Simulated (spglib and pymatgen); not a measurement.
Film: DyCuPb, P6₃mc (No. 186), a = b = 4.5680 Å, c = 7.3720 Å, α = β = 90.00°, γ = 120.00°.

Substrate: InP, F-43m (No. 216), a = b = c = 5.9039 Å, α = β = γ = 90.00°; face (111).

Problem. Find a small coincidence cell for low-index faces of DyCuPb on InP (111), and its misfit.

Solution. This is not unique; one that fits is lattice matching after Zur and McGill, cells up to 250 Å², about 3 % in length and 1 % in angle, strain as put on the film; geometry alone, chemistry at the interface ignored.

```
film face  film meshes  substrate meshes  area (Å²)  side 1 (Å)  side 2 (Å)  angle (°)  strain 1 (%)  strain 2 (%)
---------  -----------  ----------------  ---------  ----------  ----------  ---------  ------------  ------------
(001)               13                16      241.5       16.70       16.70       60.0          +1.4          +1.4
(100)             none                 –          –           –           –          –             –             –
(110)             none                 –          –           –           –          –             –             –
(101)             none                 –          –           –           –          –             –             –
```

InP: Coordinates from mp-20351 of the Materials Project (computed, not measured).

Structure: Materials Project mp-22085, relaxed with DFT. By spglib and pymatgen, symprec 0.01 Å.
